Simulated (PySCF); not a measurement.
Gas-phase reaction: ZnH₂ + 2 C₂H₄ = ZnCH₃ + C₃H₇ (i-propyl)

Energies from PySCF, thermal terms from the rigid-rotor harmonic-oscillator model, ideal gas at 1 bar. † marks an energy on the PBE0/def2-TZVP geometry and frequencies; other levels use their own. 6-31G* has spherical d functions here. Open shells (unrestricted): ZnCH₃ (multiplicity 2), C₃H₇ (i-propyl) (multiplicity 2); the rest are closed-shell singlets. B3LYP is the form with VWN-RPA correlation. Zn: all electrons, no relativistic terms. ZnH₂, ZnCH₃: computed as isolated molecules; such fragments, hydroxides, amides, oligomers or adducts are transient or little studied in the gas. The harmonic model lacks anharmonicity and excited electronic states, which grow with temperature; levels with a mode under 35 cm⁻¹ are left out. Internal rotation in C₃H₇ (i-propyl) is treated as a harmonic vibration of one conformer, which makes the entropy rough.

ΔH° and ΔS° at 298 K: B3LYP/6-31G* -3 kJ, -95 J/K; B3LYP/def2-TZVP† 40 kJ, -90 J/K; M06-2X/def2-TZVP† 11 kJ, -90 J/K.

Q: With the heat capacities included, give log10 K (1 bar) at 600, 1000, 1400, 2000, 2500 K from B3LYP/6-31G*, B3LYP/def2-TZVP†, M06-2X/def2-TZVP†.

A: 
| T (K) | B3LYP/6-31G* | B3LYP/def2-TZVP† | M06-2X/def2-TZVP† |
|---|---|---|---|
| 600 | -4.7 | -8.2 | -5.7 |
| 1000 | -4.8 | -6.7 | -5.2 |
| 1400 | -4.8 | -6.1 | -5.0 |
| 2000 | -4.8 | -5.5 | -4.8 |
| 2500 | -4.8 | -5.2 | -4.6 |
